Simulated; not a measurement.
Worked example: self-consistent single point of Pt3Ti (P4mm, 4 atoms in the cell) in the unnamed code.

Method of the run: PBE, PAW files (plane waves; the unnamed code).

The change in words: lattice scaled by 0.98; kpoints.mp_grid.grid: 8 8 8 → 6 6 6. Reference geometry:
```
Pt3Ti
1.0
    3.93960     0.00000     0.00000
    0.00000     3.93960     0.00000
    0.00000     0.00000     3.93960
Ti Pt
1 3
Cartesian
  0.00000   0.00000   0.05000
  0.00000   1.96980   1.96980
  1.96980   0.00000   1.96980
  1.96980   1.96980   0.00000
```

Reference input (self-consistent single point, DFT, PBE, plane waves, PAW files): basis.ecutwfc = 420 eV; kpoints.mp_grid.grid = 8 8 8; hamiltonian.xc = pbe; hamiltonian.pseudopotentials = {kind: paw} (the program's default PAW files); scf.occupations.method = gaussian; scf.occupations.width = 0.1 eV. This run's input differs from it in these lines:

Input for the unnamed code:
```diff
@@ -2,5 +2,5 @@
   lattice:
-    - [3.939600, 0.000000, 0.000000]
-    - [0.000000, 3.939600, 0.000000]
-    - [0.000000, 0.000000, 3.939600]
+    - [3.860808, 0.000000, 0.000000]
+    - [0.000000, 3.860808, 0.000000]
+    - [0.000000, 0.000000, 3.860808]
   atoms:
@@ -14,3 +14,3 @@
   mp_grid:
-    grid: [8, 8, 8]
+    grid: [6, 6, 6]
 hamiltonian:
```

Output, abridged:

```
SCF iter   1: F=—  HF=-40088.595894 eV  |F-HF|=—  |Δ(HF+E_count)|=         —  Δρ=4.01e-1  dr2=1.74e2  ethr=3.10e-3  ⟨swp⟩=4.3  Hψ=4889  notcnv=0
all-band conjugate gradients solve this SCF's bands
preconditioner: auto → Kerker (q_TF=auto, 2.791 Å⁻¹)
SCF iter   2: F=—  HF=-40078.745652 eV  |F-HF|=—  |Δ(HF+E_count)|=    9.85e0  Δρ=1.54e-1  dr2=2.85e1  ethr=3.10e-3  ⟨swp⟩=2.6  Hψ=3027  notcnv=0  defer=59
   [... lines left out ...]
SCF iter   6: F=—  HF=-40076.996679 eV  |F-HF|=—  |Δ(HF+E_count)|=   8.69e-4  Δρ=5.25e-4  dr2=2.27e-4  ethr=8.20e-6  ⟨swp⟩=2.5  Hψ=2425  notcnv=0  defer=43
SCF iter   7: F=—  HF=-40076.996649 eV  |F-HF|=—  |Δ(HF+E_count)|=   3.03e-5  Δρ=1.51e-4  dr2=1.06e-5  ethr=3.45e-7  ⟨swp⟩=2.0  Hψ=2072  notcnv=0  defer=43
SCF iter   8: F=—  HF=-40076.996653 eV  |F-HF|=—  |Δ(HF+E_count)|=   4.30e-6  Δρ=3.71e-5  dr2=1.34e-6  ethr=1.60e-8  ⟨swp⟩=2.1  Hψ=2263  notcnv=0  defer=43
SCF iter   9: F=-40076.996653 eV  HF=-40076.996653 eV  |F-HF|=6.83e-8  |Δ(HF+E_count)|=   1.10e-7  Δρ=9.12e-6  dr2=7.99e-8  ethr=1.52e-10  ⟨swp⟩=7.3  Hψ=6003  notcnv=0
SCF 1 converged in 9 iterations: F = -40076.996653 eV  dr2 = 7.99e-8
Free energy (F): -40076.996653 eV
Internal energy: -40076.988235 eV  (E = F + TS)
E sigma→0 (E₀):  -40076.992444 eV
Entropy (-TS):   -0.008418 eV (-2.105 meV/atom)
Fermi energy:    23.439906 eV
--- Forces (eV/Å), atoms counted from 1 ---
  atom   1  Ti    -0.00000000     0.00000000    -0.29533919
  atom   2  Pt     0.00000000     0.00000000     0.12852669
  atom   3  Pt     0.00000000     0.00000000     0.12852669
  atom   4  Pt     0.00000000     0.00000000     0.03829736
--- Stress (GPa, compression-positive) ---
       18.695204       0.000000       0.000000
        0.000000      18.695204       0.000000
        0.000000       0.000000      18.722185
  P = ⅓ Tr σ = 18.7042 GPa (187.042 kbar)
  The stress holds the Pulay correction. Without it, at fixed plane waves, as pw.x and ABINIT print it: P = 18.6102 GPa
```

The run converged in 9 iterations. Against the reference run the free energy goes up by 55.0 meV/atom, the pressure goes from 1.63 to 18.70 GPa and the largest force goes from 0.197 to 0.295 eV/Å.

The starting cell has typed, rounded lattice constants, without a prior relaxation at this level. Its lattice was rescaled by up to half a per cent. One atom was moved a little off its site on purpose. For this run, on top of that: lattice scaled by 0.98. Spin polarisation is off. With a pressure of about 19 GPa the cell is away from its equilibrium volume at this level. The unnamed code's pressure includes its estimate of the finite-basis (Pulay) stress.
